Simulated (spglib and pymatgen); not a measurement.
A powder of Ba3InRu2O9 is hexagonal.

Simulated powder pattern, Co Kα, λ = 1.79026 Å (kinematic, ideal powder, no thermal factors, no anomalous dispersion; the 18 strongest lines at most, above 1 %, up to 2θ = 90°):

| 2θ (°) | I/Imax (%) |
|---|---|
| 29.56 | 24 |
| 35.25 | 100 |
| 35.30 | 59 |
| 41.67 | 14 |
| 46.65 | 18 |
| 50.75 | 34 |
| 55.69 | 9.1 |
| 55.75 | 9.5 |
| 59.79 | 7.0 |
| 63.26 | 19 |
| 63.29 | 22 |
| 63.40 | 7.4 |
| 67.64 | 7.8 |
| 67.70 | 8.0 |
| 74.53 | 18 |
| 74.67 | 7.1 |
| 78.69 | 8.0 |
| 85.25 | 11 |

Question: Assign Miller indices and find the cell.

Answer: Centring P, a = b = 5.913 Å, c = 14.451 Å, α = β = 90.00°, γ = 120.00°. Lines: 29.56° (1 0 -1 3), 35.25° (1 1 -2 0), 35.30° (1 0 -1 4), 41.67° (1 0 -1 5), 46.65° (2 0 -2 3), 50.75° (2 0 -2 4), 55.69° (2 0 -2 5), 55.75° (1 0 -1 7), 59.79° (2 1 -3 3), 63.26° (3 0 -3 0), 63.29° (2 1 -3 4), 63.40° (1 0 -1 8), 67.64° (2 1 -3 5), 67.70° (2 0 -2 7), 74.53° (2 2 -4 0), 74.67° (2 0 -2 8), 78.69° (2 1 -3 7), 85.25° (3 1 -4 4). The structure behind the pattern has space group P6₃/mmc (No. 194); the lines alone need not fix it.

Coordinates from mp-22352 of the Materials Project (computed, not measured). Worked out with spglib and pymatgen to 0.01 Å.
